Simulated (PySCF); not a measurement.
Gas-phase reaction: 4 InF3 + O2 → 2 In2O + 6 F2

Energies from PySCF, thermal terms from the rigid-rotor harmonic-oscillator model, ideal gas at 1 bar. † marks an energy on the PBE0/def2-TZVP geometry and frequencies; other levels use their own. MP2 freezes the core. Open shells (unrestricted): O2 (multiplicity 3); the rest are closed-shell singlets. In: scalar-relativistic def2 core potential, no spin-orbit coupling. MP2 isn't extrapolated to the basis-set limit.

```json
[
 {"level": "HF/def2-TZVP†", "ΔH°(298 K), kJ": "3231"},
 {"level": "M06-2X/def2-TZVP†", "ΔH°(298 K), kJ": "(withheld)"},
 {"level": "MP2/def2-SVP†", "ΔH°(298 K), kJ": "(withheld)"},
 {"level": "PBE0/def2-QZVP†", "ΔH°(298 K), kJ": "(withheld)"},
 {"level": "PBE0/def2-TZVP", "ΔH°(298 K), kJ": "2838"},
 {"level": "r2SCAN/def2-TZVP†", "ΔH°(298 K), kJ": "2887"}
]
```

**Question.** Some entries are withheld; supply them.

**Answer.** 
- M06-2X/def2-TZVP†, ΔH°(298 K), kJ: 2989
- MP2/def2-SVP†, ΔH°(298 K), kJ: 3043
- PBE0/def2-QZVP†, ΔH°(298 K), kJ: 2882
